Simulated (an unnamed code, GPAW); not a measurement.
A GPAW input for a self-consistent single point of CrB₄ (P1, 5 atoms in the cell) (DFT LDA (Perdew-Wang 92), plane waves, GPAW PAW datasets LDA (gpaw-data 1.0.1)):

```python
from ase import Atoms
from ase.units import GPa
from gpaw import GPAW

atoms = Atoms(['Cr', 'B', 'B', 'B', 'B'],
              cell=[[-1.396358, 2.318945, 2.675322],
                    [1.396358, -2.318945, 2.675322],
                    [1.396358, 2.318945, -2.675322]],
              positions=[[-0.078338, -0.028222, -0.015592],
                         [0.001181, 0.818059, 1.776473],
                         [1.465049, 1.471489, 0.884181],
                         [1.409730, 1.481008, -0.898116],
                         [-0.004907, 0.895558, 3.603696]],
              pbc=True)

calc = GPAW(mode={'name': 'pw', 'ecut': 900},
            xc='LDA',
            kpts={'size': (6, 9, 9), 'gamma': True},
            occupations={'name': 'fermi-dirac', 'width': 0.1},
            nbands=-8,
            convergence={'bands': -6},
            symmetry={'symmorphic': False, 'tolerance': 0.0005},
            maxiter=100,
            txt='-')

atoms.calc = calc

energy = atoms.get_potential_energy()
print('Energy (eV):', round(energy, 6))
forces = atoms.get_forces()
print('Forces (eV/Ang):')
print(forces.round(5))
stress = atoms.get_stress()
print('Stress (GPa, Voigt):', (stress / GPa).round(4))
```

Q: Write the same calculation as an input for the unnamed code.

A: One input that does it (others would too):

Input for the unnamed code:
```yaml
crystal:
  lattice:
    - [-1.396358, 2.318945, 2.675322]
    - [1.396358, -2.318945, 2.675322]
    - [1.396358, 2.318945, -2.675322]
  atoms:
    - { symbol: Cr, position: [-0.008999, -0.030965, -0.034136] }
    - { symbol: B, position: [0.508397, 0.332434, 0.176809] }
    - { symbol: B, position: [0.482523, 0.689844, 0.841872] }
    - { symbol: B, position: [0.151476, 0.336936, 0.824116] }
    - { symbol: B, position: [0.866603, 0.671750, 0.191339] }
basis:
  ecutwfc: 420.0
kpoints:
  mp_grid: { grid: [6, 9, 9] }
hamiltonian:
  xc: lda
  pseudopotentials: { paw: { folder: ./paw }, kind: paw }
scf:
  occupations: { method: fermi_dirac, width: 0.1 }
output:
  forces: true
  eigenvalues: true
  stress: true
```

Basis, cutoffs, solver keys and any potentials are the target program's own. This input uses DFT, LDA (PW92), plane waves, PAW files made with PBE. LDA parametrisations can differ slightly between programs.

The starting cell comes from a database of computed structures (which also holds hypothetical and non-ambient phases and stackings), without a prior relaxation at this level. Its atoms were displaced at random from the sites of space group no. 71. For this run, on top of that: lattice scaled by 0.98.
